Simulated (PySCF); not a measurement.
Gas-phase reaction: 2 C3H4 (propyne) ⇌ C6H6 + H2

Computed with PySCF and rigid-rotor harmonic-oscillator thermochemistry at 1 bar. Table values come from the NASA 1993 polynomials. † marks an energy on the PBE0/def2-TZVP geometry and frequencies; other levels use their own. MP2 and CCSD(T) freeze the core. 6-31G* has spherical d functions here. All species are closed-shell singlets. B3LYP is the form with VWN-RPA correlation. MP2 isn't extrapolated to the basis-set limit; its ΔH°(298 K) is -312.0 kJ in def2-SVP and -306.1 kJ in def2-TZVPP. CCSD(T) isn't extrapolated to the basis-set limit. The harmonic model lacks anharmonicity and excited electronic states, which grow with temperature; levels with a mode under 35 cm⁻¹ are left out.

```
level               ΔH°(298 K), kJ  minus table  ΔG°(1600 K), kJ
------------------  --------------  -----------  ---------------
table                       -286.1            -           -134.0
B3LYP/6-31G*                -314.2        -28.1           -161.1
B3LYP/def2-TZVP†            -285.1          1.0           -136.8
CCSD(T)/def2-SVP†           -297.8        -11.7           -149.5
HF/def2-TZVP†               -256.3         29.8           -108.0
M06-2X/def2-TZVP†           -288.4         -2.3           -140.1
MP2/def2-SVP†               -312.0        -25.9           -163.7
PBE0/def2-SVP†              -341.0        -54.9           -192.7
r2SCAN/def2-TZVP†           -322.0        -35.9           -173.7
LDA/def2-TZVP†              -357.3        -71.2           -209.0
ωB97M-V/def2-TZVP†          -296.5        -10.4           -148.2
ωB97X-V/def2-TZVP†          -304.7        -18.6           -156.4
```
